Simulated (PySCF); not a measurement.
Gas-phase reaction: 4 AsH2 + 2 N2 → As4 + 4 NH2

Computed with PySCF (xtb for GFN2) and rigid-rotor harmonic-oscillator thermochemistry at 1 bar. † marks an energy on the PBE0/def2-TZVP geometry and frequencies; other levels use their own. CCSD(T) freezes the core. 6-31G* has spherical d functions here. Open shells (unrestricted): AsH2 (multiplicity 2), NH2 (multiplicity 2); the rest are closed-shell singlets. GFN2 has no spin-polarisation term. B3LYP is the form with VWN-RPA correlation. As: all electrons, no relativistic terms. AsH2: computed as isolated molecules; such fragments, hydroxides, amides, oligomers or adducts are transient or little studied in the gas. CCSD(T) isn't extrapolated to the basis-set limit.

| level | ΔH°(298 K), kJ |
|---|---|
| B3LYP/def2-TZVP† | 285 |
| CCSD(T)/def2-SVP† | 412 |
| GFN2-xTB | 286 |
| HF/6-31G* | ___ |
| HF/def2-TZVP† | 339 |
| PBE0/def2-SVP† | ___ |
| PBE0/def2-TZVP | ___ |
| ωB97M-V/def2-TZVP† | ___ |

Question: Complete the blanks.

Answer: 
- HF/6-31G*, ΔH°(298 K), kJ: 381
- PBE0/def2-SVP†, ΔH°(298 K), kJ: 254
- PBE0/def2-TZVP, ΔH°(298 K), kJ: 200
- ωB97M-V/def2-TZVP†, ΔH°(298 K), kJ: 306
